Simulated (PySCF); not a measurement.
Gas-phase reaction: SiH₄ + C₃H₇ (i-propyl) → (CH₃)₃Si + 2 H

Energies from PySCF (xtb for GFN2), thermal terms from the rigid-rotor harmonic-oscillator model, ideal gas at 1 bar. † marks an energy on the PBE0/def2-TZVP geometry and frequencies; other levels use their own. 6-31G* has spherical d functions here. Open shells (unrestricted): C₃H₇ (i-propyl) (multiplicity 2), (CH₃)₃Si (multiplicity 2), H (multiplicity 2); the rest are closed-shell singlets. GFN2 has no spin-polarisation term. B3LYP is the form with VWN-RPA correlation. (CH₃)₃Si: computed as isolated molecules; such fragments, hydroxides, amides, oligomers or adducts are transient or little studied in the gas. The harmonic model lacks anharmonicity and excited electronic states, which grow with temperature; levels with a mode under 35 cm⁻¹ are left out. Internal rotation in C₃H₇ (i-propyl), (CH₃)₃Si is treated as a harmonic vibration of one conformer, which makes the entropy rough.

ΔH° and ΔS° at 298 K: B3LYP/def2-TZVP† 369 kJ, 68 J/K; BLYP/def2-TZVP† 364 kJ, 68 J/K; GFN2-xTB 582 kJ, 68 J/K; HF/6-31G* 299 kJ, 71 J/K; PBE/def2-TZVP† 325 kJ, 68 J/K.

With the heat capacities included, give log10 K (1 bar) at 600, 1000, 1200, 1600, 1800 K from B3LYP/def2-TZVP†, BLYP/def2-TZVP†, GFN2-xTB, HF/6-31G*, PBE/def2-TZVP†.


```json
[
 {"T (K)": "600", "B3LYP/def2-TZVP†": "-28.2", "BLYP/def2-TZVP†": "-27.8", "GFN2-xTB": "-46.8", "HF/6-31G*": "-21.9", "PBE/def2-TZVP†": "-24.3"},
 {"T (K)": "1000", "B3LYP/def2-TZVP†": "-14.9", "BLYP/def2-TZVP†": "-14.6", "GFN2-xTB": "-26.2", "HF/6-31G*": "-11.0", "PBE/def2-TZVP†": "-12.5"},
 {"T (K)": "1200", "B3LYP/def2-TZVP†": "-11.5", "BLYP/def2-TZVP†": "-11.2", "GFN2-xTB": "-20.9", "HF/6-31G*": "-8.2", "PBE/def2-TZVP†": "-9.5"},
 {"T (K)": "1600", "B3LYP/def2-TZVP†": "-7.2", "BLYP/def2-TZVP†": "-7.0", "GFN2-xTB": "-14.4", "HF/6-31G*": "-4.7", "PBE/def2-TZVP†": "-5.7"},
 {"T (K)": "1800", "B3LYP/def2-TZVP†": "-5.7", "BLYP/def2-TZVP†": "-5.6", "GFN2-xTB": "-12.2", "HF/6-31G*": "-3.5", "PBE/def2-TZVP†": "-4.4"}
]
```
